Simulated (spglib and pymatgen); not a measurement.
# HoPS structure problem

The cell below is in an arbitrary setting: basis, origin, orientation and order of atoms are not standard.

```cif
data_Ho8P8S8
_chemical_formula_sum 'Ho8 P8 S8'
_space_group_name_H-M_alt 'P 1'
_space_group_IT_number 1
_cell_length_a 5.33265
_cell_length_b 7.51455
_cell_length_c 17.47640
_cell_angle_alpha 77.494
_cell_angle_beta 72.234
_cell_angle_gamma 44.794
loop_
_space_group_symop_operation_xyz
  'x, y, z'
loop_
_atom_site_label
_atom_site_type_symbol
_atom_site_fract_x
_atom_site_fract_y
_atom_site_fract_z
_atom_site_occupancy
Ho1 Ho 0.60792 0.37968 0.59484 1
Ho2 Ho 0.59698 0.87968 0.60329 1
Ho3 Ho 0.12950 0.37968 0.10329 1
Ho4 Ho 0.84228 0.87968 0.88802 1
Ho5 Ho 0.31474 0.37968 0.38802 1
Ho6 Ho 0.32070 0.87968 0.37957 1
Ho7 Ho 0.85322 0.37968 0.87957 1
Ho8 Ho 0.13546 0.87968 0.09484 1
P1 P 0.55400 0.09185 0.74437 1
P2 P 0.47186 0.59185 0.73849 1
P3 P 0.89032 0.16751 0.24437 1
P4 P 0.55988 0.09185 0.23849 1
P5 P 0.89620 0.16751 0.73849 1
P6 P 0.46598 0.59185 0.24437 1
P7 P 0.97834 0.66751 0.74437 1
P8 P 0.98422 0.66751 0.23849 1
S1 S 0.77109 0.87968 0.43041 1
S2 S 0.30112 0.87968 0.92561 1
S3 S 0.14908 0.37968 0.55725 1
S4 S 0.66948 0.87968 0.05725 1
S5 S 0.67911 0.37968 0.05245 1
S6 S 0.14905 0.87968 0.55245 1
S7 S 0.30115 0.37968 0.93041 1
S8 S 0.78072 0.37968 0.42561 1
```

Question: What is the symmetry of this crystal? Give space group, standard cell and sites.

Answer: Orthorhombic, point group mmm, Pearson symbol oP24; the primitive cell holds 24 atoms. Sites, in one of the equivalent choices of origin:

Space group Pnma (No. 62); a = 5.3327 Å, b = 5.2945 Å, c = 16.6429 Å, α = β = γ = 90.00°

| atom | site | symmetry | x | y | z |
|---|---|---|---|---|---|
| Ho | 4c | .m. | 0.0163 | 0.7500 | 0.1381 |
| Ho | 4c | .m. | 0.0138 | 0.2500 | 0.3534 |
| P | 8d | 1 | 0.2940 | 0.0378 | 0.0029 |
| S | 4c | .m. | 0.0150 | 0.7500 | 0.3110 |
| S | 4c | .m. | 0.0102 | 0.2500 | 0.1842 |

Coordinates from mp-1190574 of the Materials Project (computed, not measured). (spglib and pymatgen; tolerance 0.01 Å.)
